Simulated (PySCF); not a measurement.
Gas-phase reaction: SF2 + 2 OH + 2 SO2 = 2 HSO3F + S

Method: PySCF energies plus ideal-gas RRHO corrections (1 bar). The comparison is the NASA 1993 polynomial table, which mixes measured and estimated data. † marks an energy on the PBE0/def2-TZVP geometry and frequencies. CCSD(T) freezes the core. Open shells (unrestricted): OH (multiplicity 2, electronic degeneracy 4), S (multiplicity 3, electronic degeneracy 9); the rest are closed-shell singlets. Spin-orbit splitting is ignored; it lowers the true energy and changes the entropy of OH, S. B3LYP is the form with VWN-RPA correlation. No R ln 2 is added for the mirror-image form of HSO3F. CCSD(T) isn't extrapolated to the basis-set limit; its ΔH°(298 K) is -263.3 kJ in def2-SVP and -403.7 kJ in def2-TZVPP. The harmonic model lacks anharmonicity and excited electronic states, which grow with temperature; levels with a mode under 35 cm⁻¹ are left out. Internal rotation in HSO3F is treated as a harmonic vibration of one conformer, which makes the entropy rough. The table's entry may be an old estimate for SF2, OH, HSO3F (not checked at source). Warning, large T1 diagnostic: SO2 (CCSD(T)/def2-SVP†, CCSD(T)/def2-TZVPP†).

```
level                ΔH°(298 K), kJ  minus table  ΔG°(1000 K), kJ
-------------------  --------------  -----------  ---------------
table                        -417.6            -            -62.2
B3LYP/def2-TZVP†             -349.9         67.7              8.5
BLYP/def2-TZVP†              -284.8        132.8             73.6
CCSD(T)/def2-SVP†            -263.3        154.3             95.1
CCSD(T)/def2-TZVPP†          -403.7         13.9            -45.3
HF/def2-TZVP†                -381.7         35.9            -23.3
PBE0/def2-QZVP†              -427.6        -10.0            -69.2
PBE0/def2-SVP†               -358.0         59.6              0.4
r2SCAN/def2-TZVP†            -435.2        -17.6            -76.8
ωB97M-V/def2-TZVP†           -407.8          9.8            -49.4
```
